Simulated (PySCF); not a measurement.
Br3Si, SMILES Br[Si](Br)Br, multiplicity 2. Geometry: B3LYP-D3(BJ)/def2-SVP. The isomer is the one that the SMILES or the coordinates give; other isomers of the formula were not compared.

Level of theory: B3LYP-D3(BJ)/def2-SVP in PySCF.

Harmonic wavenumbers (cm⁻¹): 97, 97, 153, 333, 455, 455. Rotational constants (GHz): 0.9145, 0.9145, 0.4688; symmetry number 3.

Question: Work out the zero-point energy and the ideal-gas rigid-rotor harmonic-oscillator thermochemistry at 298.15 K and 1 atm.

Answer: ZPE = ½ Σ hcν = ½ × 1590 cm⁻¹ = 9.51 kJ/mol. H − E(el) = 27.35 kJ/mol. Entropy in J/(mol K): translation 178.47, rotation 120.92, vibration 52.15, spin 5.76, total 357.30. G − E(el) = -79.18 kJ/mol. Cp = 75.57 J/(mol K). Modes under 150 cm⁻¹ make the vibrational entropy uncertain.
